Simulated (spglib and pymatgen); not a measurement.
Film: TbRe2, P6₃/mmc (No. 194), a = b = 5.4166 Å, c = 8.8274 Å, α = β = 90.00°, γ = 120.00°.

Substrate: CaF2, Fm-3m (No. 225), a = b = c = 5.5160 Å, α = β = γ = 90.00°; face (111).

**Question.** Find a small coincidence cell for low-index faces of TbRe2 on CaF2 (111), and its misfit.

**Answer.** Several could match; the one computed here: lattice matching after Zur and McGill, cells up to 250 Å², about 3 % in length and 1 % in angle, strain as put on the film; geometry alone, chemistry at the interface ignored.

| film face | film meshes | substrate meshes | area (Å²) | side 1 (Å) | side 2 (Å) | angle (°) | strain 1 (%) | strain 2 (%) |
|---|---|---|---|---|---|---|---|---|
| (001) | 7 | 13 | 171.3 | 14.06 | 14.06 | 60.0 | -1.9 | -1.9 |
| (100) | none | – | – | – | – | – | – | – |
| (110) | none | – | – | – | – | – | – | – |
| (101) | none | – | – | – | – | – | – | – |

CaF2: Structure: Materials Project mp-2741, relaxed with DFT.

The structure is the DFT-relaxed one (GGA, GGA+U or r2SCAN) of Materials Project entry mp-1102249. By spglib and pymatgen, symprec 0.01 Å.
